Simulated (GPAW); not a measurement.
## Identify the compound from its spectrum

Method: GPAW, PBE, RPA, without spin-orbit coupling, line width 0.1 eV (Lorentzian); metals get a typed carrier damping. The response is along the first axis of the cell.

E (eV), Im ε and a bar:
```
     0.00       0.00 
     0.25       0.01 
     0.50       0.02 
     0.75       0.04 
     1.00       0.05 
     1.25       0.06 
     1.50       0.08 
     1.75       0.10 
     2.00       0.13 
     2.25       0.16 
     2.50       0.20 
     2.75       0.27 
     3.00       0.38 
     3.25       0.69 #
     3.50       1.75 ##
     3.75       4.09 ####
     4.00       4.13 ####
     4.25       6.67 ######
     4.50       5.99 ######
     4.75       8.96 #########
     5.00       9.99 ##########
     5.25      14.07 ##############
     5.50      20.75 ####################
     5.75      31.27 ##############################
     6.00      21.38 #####################
     6.25      28.89 ############################
     6.50      20.94 ####################
     6.75      13.37 #############
     7.00      10.37 ##########
     7.25       8.29 ########
     7.50       7.08 #######
     7.75       8.36 ########
     8.00       8.77 ########
     8.25       8.36 ########
     8.50       6.74 ######
     8.75       5.24 #####
     9.00       4.29 ####
     9.25       3.28 ###
     9.50       3.05 ###
     9.75       3.07 ###
    10.00       3.31 ###
```

Task: All candidates were run at this level. Which one is shown?
A. BAs (F-43m)
B. ZrB2 (P6/mmm)
C. TiB (F-43m)
D. BP (F-43m)

Result: D. BP (F-43m): ε∞ = 8.94 along the first axis, strongest peak along the first axis at 5.80 eV. The others: BAs (F-43m), ε∞ = 9.39 along the first axis, strongest peak along the first axis at 5.57 eV; ZrB2 (P6/mmm), a metal, with a Drude term, main peak of the conductivity above 1 eV at 10.15 eV; TiB (F-43m), a metal, with a Drude term, main peak of the conductivity above 1 eV at 6.13 eV.

Wall times in the study that this comes from, which may hold more runs than are used here (GPAW, PBE), on shared hosts:

| run | formula | atoms | k-mesh | cutoff | local-field cutoff | hardware | runs | wall time |
| --- | --- | --- | --- | --- | --- | --- | --- | --- |
| SCF | BP | 2 | 8×8×8 | 450 eV | – | 1 thread of Arm Neoverse V2 | 1 | 2.8 s |
| states at fixed density | BP | 2 | 16×16×16 | 450 eV | – | 1 thread of Arm Neoverse V2 | 1 | 20 s |
| dielectric function | BP | 2 | 16×16×16 | 450 eV | 30 eV | 1 thread of Arm Neoverse V2 | 1 | 3.4 s |
| states and momentum matrix elements | BP | 2 | 16×16×16 | 450 eV | – | 1 thread of Arm Neoverse V2 | 1 | 3 min |
| SCF | BAs | 2 | 8×8×8 | 500 eV | – | 1 thread of Arm Neoverse V1 | 1 | 5.3 s |
| states at fixed density | BAs | 2 | 12×12×12 | 500 eV | – | 1 thread of Arm Neoverse V1 | 1 | 24 s |
| dielectric function | BAs | 2 | 12×12×12 | 500 eV | 60 eV | 1 thread of Arm Neoverse V1 | 1 | 4.6 s |
| states and momentum matrix elements | BAs | 2 | 12×12×12 | 500 eV | – | 1 thread of Arm Neoverse V1 | 1 | 3.4 min |
| SCF | ZrB2 | 3 | 9×9×6 | 400 eV | – | 1 thread of Arm Neoverse V1 | 1 | 9 s |
| states at fixed density | ZrB2 | 3 | 18×18×18 | 400 eV | – | 1 thread of Arm Neoverse V1 | 1 | 1.8 min |
| dielectric function | ZrB2 | 3 | 18×18×18 | 400 eV | 80 eV | 1 thread of Arm Neoverse V1 | 1 | 23 s |
| SCF | TiB | 2 | 9×9×9 | 400 eV | – | 1 thread of Arm Neoverse V2 | 1 | 4.2 s |
| states at fixed density | TiB | 2 | 16×16×16 to 24×24×24 | 400 eV | – | 1 thread of Arm Neoverse V2 | 2 | 17 to 45 s each |
| dielectric function | TiB | 2 | 24×24×24 | 400 eV | 50 eV | 1 thread of Arm Neoverse V2 | 1 | 11 s |

Each time is that of one step. Some steps read the files of earlier runs, which need not all be listed here.

[Logs are printed without paths, hosts, clocks, repeated set-up lines and the standing remarks that a program may print on its own settings, such as how far it seeks lower states.]
